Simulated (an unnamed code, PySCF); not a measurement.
Spin states of I3Nb (SMILES [I][Nb]([I])[I]), each relaxed with B3LYP-D3(BJ)/def2-TZVP.
State 1 (charge 0, multiplicity 3):
```xyz
4

Nb     0.05329    -0.00695     0.02830
I     -2.12650    -1.46618    -0.34895
I     -0.11365     2.35007    -1.17034
I      2.12888    -0.80998     1.43485
```
State 2 (charge 0, multiplicity 1):
```xyz
4

Nb    -0.014     0.017    -0.014
I     -2.083    -1.550    -0.288
I     -0.008     2.375    -1.131
I      2.047    -0.775     1.377
```

Singlets are restricted, other states unrestricted; no spin–orbit coupling, no relativity up to Kr; see below for the cores. The largest T1 diagnostic is 0.023.

Correlated levels freeze the inner cores; with def2 sets outer-core shells near the valence are correlated too.

Run with the unnamed code (Gaussian orbitals); PySCF for the dispersion terms. Values without a source in brackets are computed. In def2 rows elements past Kr take small-core potentials, without spin–orbit coupling.

PBE/def2-TZVPP gives 0.580 eV for the energy of the multiplicity-1 state less that of the multiplicity-3 state.

Q: How do the other levels lie against it? Give each less PBE: PBE-D3(BJ)/def2-TZVPP, r2SCAN/def2-TZVPP, B3LYP/def2-TZVPP, wB97M-V/def2-TZVPP, B2PLYP/def2-TZVPP.

A: PBE-D3(BJ)/def2-TZVPP -0.003; r2SCAN/def2-TZVPP 0.170; B3LYP/def2-TZVPP -0.055; wB97M-V/def2-TZVPP -0.107; B2PLYP/def2-TZVPP -0.120 eV. 1 of 5 lie above PBE; the widest gap is to r2SCAN/def2-TZVPP.

Doubts at one or more of the structures used: a restricted determinant that unrestricted orbitals would lower (B2PLYP/def2-TZVPP).

The unnamed code is a first-principles code.
